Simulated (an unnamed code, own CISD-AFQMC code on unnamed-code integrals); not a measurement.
H4BSi, SMILES `[BH-][SiH3]` (lower triplet) (charge -1, multiplicity 3). This triplet lies 0.26 eV below the relaxed singlet at the level frozen-core CCSD(T)/aug-cc-pVTZ // PBE0-D3(BJ)/def2-TZVPD (unnamed code).

Cartesian coordinates (Å):
```xyz
6

B      1.3987    -0.4467    -0.2046
Si    -0.4618     0.0214    -0.0195
H      2.4932    -0.0812     0.1297
H     -1.4065    -0.9131    -0.7417
H     -0.9393     1.3754    -0.5378
H     -1.0844     0.0441     1.3739
```
Charge -1, spin multiplicity 3.

Frozen-core energies in aug-cc-pVDZ from the unnamed code at a geometry from PBE0-D3(BJ)/def2-TZVPD; the HF reference has <S^2> = 2.02 and the T1 diagnostic is 0.017.

| level | energy (Ha) |
|---|---|
| HF | -315.85852 |
| MP2 | -316.05104 |
| CCSD | -316.09387 |
| CCSD(T) | -316.10098 |

Problem. Estimate the energies of CCSDT, phaseless AFQMC, CISD trial (own CISD-AFQMC code on the unnamed code integrals; ±0.22 mHa) and CCSDT(Q), and give each level's difference from CCSDT(Q).

Solution. 
| level | energy (Ha) | difference from CCSDT(Q) (mHa) |
|---|---|---|
| MP2 | -316.05104 | 51.65 |
| CCSD | -316.09387 | 8.82 |
| CCSD(T) | -316.10098 | 1.71 |
| CCSDT | -316.10237 | 0.32 |
| phaseless AFQMC, CISD trial (own CISD-AFQMC code on the unnamed code integrals; ±0.22 mHa) | -316.10234 | 0.35 |
| CCSDT(Q) | -316.10269 | 0.00 |
